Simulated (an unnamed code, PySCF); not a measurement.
Gas-phase reaction in SMILES: [SiH2][SiH3] → [SiH2-][SiH3] (an electron is taken up)
Geometries: B3LYP-D3(BJ)/def2-TZVP minima from the unnamed code.

Property: adiabatic electron affinity (electronic energy difference), positive where the reaction releases energy, in eV. Correlated levels leave the core frozen unless marked. Open shells are spin-unrestricted. Spin-orbit coupling is left out. Non-relativistic. Anions need diffuse functions: def2-D sets add few; the other sets have none. CBS marks a two-point X^-3 extrapolation of the correlation energy; Hartree-Fock from the larger set. The bracket is a focal-point correction in the basis named.

```json
[
 {"level": "HF/cc-pwCVTZ", "program": "unnamed code", "adiabatic electron affinity (eV)": "0.44", "minus last row": "-1.36"},
 {"level": "TPSS-D3(BJ)/def2-TZVPD", "program": "PySCF + dftd3", "adiabatic electron affinity (eV)": "1.66", "minus last row": "-0.14"},
 {"level": "M06-L-D4/def2-TZVPD", "program": "PySCF + dftd4", "adiabatic electron affinity (eV)": "1.57", "minus last row": "-0.23"},
 {"level": "M06-L/def2-TZVPD", "program": "PySCF", "adiabatic electron affinity (eV)": "1.57", "minus last row": "-0.23"},
 {"level": "PBE0/STO-3G", "program": "unnamed code", "adiabatic electron affinity (eV)": "-2.85", "minus last row": "-4.65"},
 {"level": "PBE0-D4/def2-TZVPD", "program": "unnamed code + dftd4", "adiabatic electron affinity (eV)": "1.72", "minus last row": "-0.08"},
 {"level": "BHLYP/def2-TZVPD", "program": "unnamed code", "adiabatic electron affinity (eV)": "1.50", "minus last row": "-0.30"},
 {"level": "HSE06-D3(BJ)/def2-TZVPD", "program": "unnamed code + dftd3", "adiabatic electron affinity (eV)": "1.67", "minus last row": "-0.13"},
 {"level": "B2PLYP-D3(BJ)/def2-TZVPD", "program": "unnamed code + dftd3", "adiabatic electron affinity (eV)": "1.64", "minus last row": "-0.16"},
 {"level": "RPA@PBE/cc-pV(Q+d)Z", "program": "unnamed code", "adiabatic electron affinity (eV)": "2.03", "minus last row": "0.23"},
 {"level": "MP2/6-31G*", "program": "unnamed code", "adiabatic electron affinity (eV)": "0.98", "minus last row": "-0.82"},
 {"level": "MP2/cc-pVTZ", "program": "unnamed code", "adiabatic electron affinity (eV)": "1.52", "minus last row": "-0.28"},
 {"level": "CCSD/cc-pwCVTZ", "program": "unnamed code", "adiabatic electron affinity (eV)": "1.53", "minus last row": "-0.27"},
 {"level": "CCSD(T)/def2-SVP", "program": "unnamed code", "adiabatic electron affinity (eV)": "1.29", "minus last row": "-0.51"},
 {"level": "RI-MP2/CBS(def2-TZVPPD,def2-QZVPPD)+[CCSD(T)-MP2]/def2-TZVPPD", "program": "unnamed code", "adiabatic electron affinity (eV)": "1.80", "minus last row": "0.00"}
]
```
